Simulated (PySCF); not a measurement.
Highest occupied level (eV) of eight silicon and germanium compounds: PBE beside ωB97X, computed with PySCF for isolated molecules in the bases named; differences from unrounded values. The eight are the first of their class met in an unordered collection, after screening for sound electronic states; none was chosen by its value. Each molecule has one DFT geometry for both levels.

```csv
molecule,basis,ωB97X,PBE,difference
"C3H8GeSi, SMILES C([CH2][GeH2][SiH3])#C",def2-TZVP,-9.65,[?],[?]
"C2H10GeSi, SMILES C[SiH](C)[GeH3]",def2-TZVP,-9.92,[?],[?]
"CH₇ClFNSi₂, SMILES C[Si@](F)(Cl)N[SiH3]",def2-TZVP,-10.52,-6.69,3.83
"Ge(F)3(OH) (F3GeHO), SMILES [OH][Ge]([F])([F])[F]",def2-TZVP,-13.28,-8.80,4.48
"C3H7FOSi, SMILES C[SiH2][C@@H](F)C=O",def2-TZVP,-10.16,-6.10,4.06
"CH8O3Si2, SMILES [Si@@H]([SiH2]O)(O)OC",def2-TZVP,-10.15,-6.57,3.58
"dichloro(silyl)silane (Cl2H4Si2), SMILES [SiH3][SiH](Cl)Cl",def2-TZVP,-10.58,[?],[?]
"difluoromethyl(methyl)silane (C₂H₆F₂Si), SMILES C[SiH2]C(F)F",def2-TZVP,-10.92,-6.92,4.00
```

Q: Complete the blanks. (Estimate from the structure and the level; the computed values follow.)

A: 
- dichloro(silyl)silane (Cl2H4Si2), SMILES [SiH3][SiH](Cl)Cl, PBE: -7.09
- dichloro(silyl)silane (Cl2H4Si2), SMILES [SiH3][SiH](Cl)Cl, difference: 3.49
- C3H8GeSi, SMILES C([CH2][GeH2][SiH3])#C, PBE: -6.21
- C3H8GeSi, SMILES C([CH2][GeH2][SiH3])#C, difference: 3.44
- C2H10GeSi, SMILES C[SiH](C)[GeH3], PBE: -6.58
- C2H10GeSi, SMILES C[SiH](C)[GeH3], difference: 3.34

PBE lies below ωB97X in 0 and above it in 8 of the eight; the mean signed difference is 3.78 and the largest 4.48 eV.
